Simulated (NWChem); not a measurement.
|  | SMILES | formula | geometry optimised at |
|---|---|---|---|
| A | [O]([Be][GeH3])C | CH6BeGeO | PBE0/def2-SVP |
| B | O=C=NB(Cl)Cl | CBCl2NO | PBE0/def2-SVP |
| C | [OH][AlH2] | AlH3O | PBE0/def2-SVP |
| D | Br[Si]S | SiHSBr, singlet | PBE0/def2-SVP |

Question: Rank by static isotropic polarisability, lowest first, as NWChem gives it at PBE/aug-cc-pVDZ. Flexible species stand in one conformer each, which need not be the lowest.

Answer: C (35.9 bohr³), B (67.5 bohr³), A (75.0 bohr³), D (77.7 bohr³)
